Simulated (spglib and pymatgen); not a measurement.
A powder of ZrNbCo$_{4}$ is cubic.

Simulated powder pattern, Fe Kα, λ = 1.93735 Å (kinematic, ideal powder, no thermal factors, no anomalous dispersion; the 18 strongest lines at most, above 1 %, up to 2θ = 90°):

```json
[
 {"2θ (°)": "47.38", "I/Imax (%)": "44"},
 {"2θ (°)": "56.22", "I/Imax (%)": "100"},
 {"2θ (°)": "58.96", "I/Imax (%)": "27"},
 {"2θ (°)": "88.21", "I/Imax (%)": "16"}
]
```

Q: Assign Miller indices and find the cell.

A: With 1/d² = (h² + k² + l²)/a², the values of sin²θ stand in the ratios 8 : 11 : 12 : 24. Centring F, a = 6.819 Å, b = 6.819 Å, c = 6.819 Å, α = 90.00°, β = 90.00°, γ = 90.00°. Lines: 47.38° (220), 56.22° (311), 58.96° (222), 88.21° (422). The structure behind the pattern has space group F-43m (No. 216); the lines alone need not fix it.

Structure: Materials Project mp-1215214, relaxed with DFT. Worked out with spglib and pymatgen to 0.01 Å.
